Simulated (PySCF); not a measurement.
Be(H)(NMe2) (C₂H₇BeN), SMILES [BeH][N](C)C.

Coordinates come from a B3LYP-D3(BJ)/def2-SVP optimisation.

Level of theory: M06-2X/def2-TZVPD (PySCF).

Isolated molecule, no solvent.

Computed frontier levels, gap, dipole moment and polarisability:
The highest occupied level is -7.65 eV and the lowest empty level comes out as 0.05 eV. The orbital gap is 7.70 eV. The dipole moment comes out as 1.24 D and the quadrupole, principal values (traceless, Buckingham form, about the centre of nuclear charge) is -6.42, 1.19, 5.23 D·Å. The mean static polarisability is 52.8 bohr³ (7.82 Å³) and the polarisability, principal values is 44.7, 53.3, 60.3 bohr³.
